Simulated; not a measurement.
Unnamed-code run on CdTe (P3_121, 6 atoms in the cell): self-consistent single point.

Level of theory: PBEsol, default PAW files made with PBE (plane waves; the unnamed code).

```yaml
crystal:
  lattice:
    - [4.65149, 0.00000, 0.00000]
    - [-2.32575, 4.02831, 0.00000]
    - [0.00000, 0.00000, 10.56088]
  atoms:
    - { symbol: Cd, position: [0.00000, 0.49363, 0.66667] }
    - { symbol: Cd, position: [0.50637, 0.50637, 0.00000] }
    - { symbol: Cd, position: [0.49363, 0.00000, 0.33333] }
    - { symbol: Te, position: [0.00000, 0.49712, 0.16667] }
    - { symbol: Te, position: [0.50288, 0.50288, 0.50000] }
    - { symbol: Te, position: [0.49712, 0.00000, 0.83333] }
```

Reference input (self-consistent single point, DFT, PBEsol, plane waves, default PAW files made with PBE): kpoints.mp_grid.grid = 7 7 3; hamiltonian.xc = pbesol; hamiltonian.pseudopotentials = {kind: paw} (the program's default PAW files); scf.occupations.method = fermi_dirac; scf.occupations.width = 0.1 eV. This run's input differs from it in these lines:

Input for the unnamed code:
```diff
@@ -17,3 +17,6 @@
   xc: pbesol
-  pseudopotentials: { kind: paw }
+  pseudopotentials: { kind: paw_fr }
+magnetization:
+  noncollinear: true
+  spin_orbit: false
 scf:
```

The program printed (abridged):

```
SCF iter   1: F=—  HF=-45258.585908 eV  |F-HF|=—  |Δ(HF+E_count)|=         —  Δρ=2.21e-2  dr2=7.05e-1  dr2_m=0.00e0 (ungated)  ethr=3.10e-3  |M|=0.00e0 ∫|m|=0.00e0 μB  |m|>n=0.0e0 m-floor=0.0e0 τ_xc=0.0e0  β_m=0.30  ⟨swp⟩=6.8  Hψ=9826  notcnv=0  defer=40
all-band conjugate gradients solve this SCF's bands
preconditioner: auto → Resta (q_TF=auto, 2.466 Å⁻¹)
   [... lines left out ...]
SCF iter   7: F=—  HF=-45258.366493 eV  |F-HF|=—  |Δ(HF+E_count)|=   1.06e-6  Δρ=1.10e-5  dr2=2.64e-7  dr2_m=0.00e0 (ungated)  ethr=7.67e-9  |M|=0.00e0 ∫|m|=0.00e0 μB  |m|>n=0.0e0 m-floor=0.0e0 τ_xc=0.0e0  β_m=0.96  ⟨swp⟩=2.0  Hψ=3566  notcnv=0  defer=223
SCF iter   8: F=-45258.366493 eV  HF=-45258.366493 eV  |F-HF|=9.12e-9  |Δ(HF+E_count)|=   3.42e-7  Δρ=2.02e-6  dr2=9.57e-9  dr2_m=0.00e0 (ungated)  ethr=9.26e-11  |M|=0.00e0 ∫|m|=0.00e0 μB  |m|>n=0.0e0 m-floor=0.0e0 τ_xc=0.0e0  ⟨swp⟩=10.8  Hψ=11807  notcnv=0
SCF 1 converged in 8 iterations: F = -45258.366493 eV  dr2 = 9.57e-9
Magnetization: |M| = 0.0000 μB,  M = (+0.0000, +0.0000, +0.0000) μB
Absolute magnetization: 0.0000 μB (∫|m|)
  site 0: m = (+0.0000, +0.0000, +0.0000) μB, |m| = 0.0000 μB  (R = 1.20 Å)
  site 1: m = (+0.0000, +0.0000, +0.0000) μB, |m| = 0.0000 μB  (R = 1.20 Å)
  site 2: m = (+0.0000, +0.0000, +0.0000) μB, |m| = 0.0000 μB  (R = 1.20 Å)
  site 3: m = (+0.0000, +0.0000, +0.0000) μB, |m| = 0.0000 μB  (R = 1.20 Å)
  site 4: m = (+0.0000, +0.0000, +0.0000) μB, |m| = 0.0000 μB  (R = 1.20 Å)
  site 5: m = (+0.0000, +0.0000, +0.0000) μB, |m| = 0.0000 μB  (R = 1.20 Å)
Free energy (F): -45258.366493 eV
Internal energy: -45258.360851 eV  (E = F + TS)
E sigma→0 (E₀):  -45258.363672 eV
Entropy (-TS):   -0.005642 eV (-0.940 meV/atom)
Fermi energy:    7.988653 eV
   [... lines left out ...]
  atom   6  Te     0.01404104     0.00000000    -0.00000000
--- Stress (GPa, compression-positive) ---
       -3.083768      -0.000000       0.000000
       -0.000000      -3.083768       0.000000
        0.000000       0.000000      -3.498856
  P = ⅓ Tr σ = -3.2221 GPa (-32.221 kbar)
  The stress holds the Pulay correction. Without it, at fixed plane waves, as pw.x and ABINIT print it: P = -3.2501 GPa
```

The run converged in 8 iterations. Against the reference run the pressure stays at -3.22 GPa and the largest force stays at 0.014 eV/Å.

The starting cell comes from a database of computed structures (which also holds hypothetical and non-ambient phases and stackings), without a prior relaxation at this level. Its lattice was rescaled by a random factor within 2.5 % of one. With a pressure of about -3 GPa the cell is away from its equilibrium volume at this level. The unnamed code's pressure includes its estimate of the finite-basis (Pulay) stress. The run gives no clean gap (levels at the Fermi energy touch, overlap or are partly filled at this smearing), which alone does not show that the compound is a metal.

Cost on one core of a shared machine: roughly 40 s.
